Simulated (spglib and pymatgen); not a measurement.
## YPb3 in Pm-3m

Space group Pm-3m (No. 221); a = b = c = 4.862 Å, α = β = γ = 90.00°

| atom | site | symmetry | x | y | z |
|---|---|---|---|---|---|
| Y | 1a | m-3m | 0.0000 | 0.0000 | 0.0000 |
| Pb | 3c | 4/mm.m | 0.0000 | 0.5000 | 0.5000 |

Problem. Generate every atomic position in the conventional cell.

Solution. 4 atoms, in fractional coordinates:

| atom | x | y | z |
|---|---|---|---|
| Y | 0.0000 | 0.0000 | 0.0000 |
| Pb | 0.0000 | 0.5000 | 0.5000 |
| Pb | 0.5000 | 0.0000 | 0.5000 |
| Pb | 0.5000 | 0.5000 | 0.0000 |

Structure: Materials Project mp-20291, relaxed with DFT. Worked out with spglib and pymatgen to 0.01 Å.
